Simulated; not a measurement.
Input:

Input for the program:
```yaml
crystal:
  periodic: [false, false, false]
  atoms:
    - {symbol: Cl, position_ang: [-0.54221995, -1.76617131, 0.01326095]}
    - {symbol: Ge, position_ang: [0.51640954, 0.00111244, -0.00070279]}
    - {symbol: Cl, position_ang: [-0.54985823, 1.76381879, -0.01177471]}
    - {symbol: H, position_ang: [2.04022379, 0.00439500, -0.00277659]}
basis:
  gaussian:
    orbitals: def2-TZVPD
hamiltonian:
  xc: {name: BHLYP}
total_charge: 1
output: {forces: true}
```

Q: Predict the final energy.

A: -2997.76194 Eh (BHLYP/def2-TZVPD). The basis has 155 functions.
